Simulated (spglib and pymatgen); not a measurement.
Data:

```
CELL_PARAMETERS angstrom
      6.88723    -2.84761     0.00000
      6.88723     2.84761     0.00000
     -3.02617     0.00000     6.38957
ATOMIC_POSITIONS crystal
  Pb 0.47392 0.47392 0.72675
  Pb 0.52608 0.52608 0.27325
  Pb 0.85358 0.85358 0.89627
  Pb 0.14642 0.14642 0.10373
  S  0.16857 0.16857 0.65490
  S  0.83143 0.83143 0.34510
  O  0.25304 0.74696 0.00000
  O  0.74696 0.25304 0.00000
  O  0.28508 0.28508 0.70765
  O  0.71492 0.71492 0.29235
  O  0.06851 0.64503 0.25304
  O  0.93149 0.35497 0.74696
  O  0.35497 0.93149 0.74696
  O  0.64503 0.06851 0.25304
  O  0.10513 0.10513 0.42518
  O  0.89487 0.89487 0.57482
```

Reduce this cell to its standard setting and name the space group.

Monoclinic, point group 2/m, Pearson symbol mS32; the primitive cell holds 16 atoms. Sites, in one of the equivalent choices of origin:

Space group C2/m (No. 12); a = 13.7745 Å, b = 5.6952 Å, c = 7.0700 Å, α = γ = 90.00°, β = 115.34°

| atom | site | symmetry | x | y | z |
|---|---|---|---|---|---|
| Pb | 4i | m | 0.0261 | 0.5000 | 0.2732 |
| Pb | 4i | m | 0.1464 | 0.0000 | 0.1037 |
| S | 4i | m | 0.1686 | 0.0000 | 0.6549 |
| O | 4g | 2 | 0.0000 | 0.2530 | 0.0000 |
| O | 4i | m | 0.2851 | 0.0000 | 0.7077 |
| O | 8j | 1 | 0.3568 | 0.2883 | 0.2530 |
| O | 4i | m | 0.1051 | 0.0000 | 0.4252 |

Coordinates from mp-21497 of the Materials Project (computed, not measured). Worked out with spglib and pymatgen to 0.01 Å.
